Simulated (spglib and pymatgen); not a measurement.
**Nd(NiAs)2 in P4/nmm**

Space group P4/nmm, origin choice 1 (No. 129); a = b = 4.1959 Å, c = 9.3774 Å, α = β = γ = 90.00°

```csv
atom,site,symmetry,x,y,z
Nd,2c,4mm,0.0000,0.5000,0.2479
Ni,2a,-4m2,0.0000,0.0000,0.0000
Ni,2c,4mm,0.5000,0.0000,0.3826
As,2c,4mm,0.5000,0.0000,0.1284
As,2b,-4m2,0.5000,0.5000,0.5000
```

Task: List all atoms of the conventional cell.

Result: 10 atoms, in fractional coordinates:

```
atom       x       y       z
----  ------  ------  ------
Nd    0.0000  0.5000  0.2479
Nd    0.5000  0.0000  0.7521
Ni    0.0000  0.0000  0.0000
Ni    0.5000  0.5000  0.0000
Ni    0.0000  0.5000  0.6174
Ni    0.5000  0.0000  0.3826
As    0.0000  0.5000  0.8716
As    0.5000  0.0000  0.1284
As    0.0000  0.0000  0.5000
As    0.5000  0.5000  0.5000
```

Structure: Materials Project mp-20836, relaxed with DFT. By spglib and pymatgen, symprec 0.01 Å.
